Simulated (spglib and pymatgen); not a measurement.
# Y₆MnBi₂ in P-62m

```cif
data_Bi2MnY6
_chemical_formula_sum 'Y6 Mn1 Bi2'
_space_group_name_H-M_alt 'P-62m'
_space_group_IT_number 189
_space_group_name_Hall 'P -6 -2'
_cell_length_a 8.28353
_cell_length_b 8.28353
_cell_length_c 4.44334
_cell_angle_alpha 90.000
_cell_angle_beta 90.000
_cell_angle_gamma 120.000
loop_
_atom_site_label
_atom_site_type_symbol
_atom_site_symmetry_multiplicity
_atom_site_Wyckoff_symbol
_atom_site_fract_x
_atom_site_fract_y
_atom_site_fract_z
_atom_site_occupancy
Y1 Y 3 g 0.76181 0.76181 0.50000 1
Y2 Y 3 f 0.00000 0.59869 0.00000 1
Mn1 Mn 1 a 0.00000 0.00000 0.00000 1
Bi1 Bi 2 d 0.33333 0.66667 0.50000 1
```

Do the factor-group analysis of the Γ-point phonons.

Point group -6m2, 9 atoms in the primitive cell, 27 modes. Γ = 2A1' + 2A2' + 7E' + A1'' + 4A2'' + 2E''. Acoustic: E' + A2''. IR active: 6E' + 3A2''. Raman active: 2A1' + 6E' + 2E''. Silent: 2A2' + A1''. (Labels as in phonopy's character tables, standard setting.)

Can this crystal be polar, piezoelectric or chiral, and how many independent tensor components has it?


* **Point group**: -6m2
* **Centre of inversion**: no
* **Chiral (Sohncke) group**: no
* **Spontaneous polarisation**: forbidden
* **Dielectric tensor**: 2 independent; non-zero ε11, ε22, ε33
* **Piezoelectric tensor**: 1 independent; non-zero d11, d12, d26
* **Elastic tensor**: 5 independent; non-zero C11, C12, C13, C22, C23, C33, C44, C55, C66

(Cartesian frame: a along x, b in the xy plane; Voigt indices.)

Structure: Materials Project mp-1205904, relaxed with DFT. Worked out with spglib and pymatgen to 0.01 Å.
